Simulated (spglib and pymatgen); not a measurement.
Space group P-6m2 (No. 187); a = 2.467 Å, b = 2.467 Å, c = 8.064 Å, α = 90.00°, β = 90.00°, γ = 120.00°

| atom | site | symmetry | x | y | z |
|---|---|---|---|---|---|
| Co | 1b | -6m2 | 0.0000 | 0.0000 | 0.5000 |
| Co | 2i | 3m. | 0.6667 | 0.3333 | 0.2510 |
| Ni | 1a | -6m2 | 0.0000 | 0.0000 | 0.0000 |

How many optical modes are there at Γ, of which symmetry, and which show in IR and Raman spectra?

Point group -6m2, 4 atoms in the primitive cell, 12 modes. Γ = A1' + 3E' + 3A2'' + E''. Acoustic: E' + A2''. IR active: 2E' + 2A2''. Raman active: A1' + 2E' + E''. Silent: none. (Labels as in phonopy's character tables, standard setting.)

The structure is the DFT-relaxed one (GGA, GGA+U or r2SCAN) of Materials Project entry mp-1226559. By spglib and pymatgen, symprec 0.01 Å.
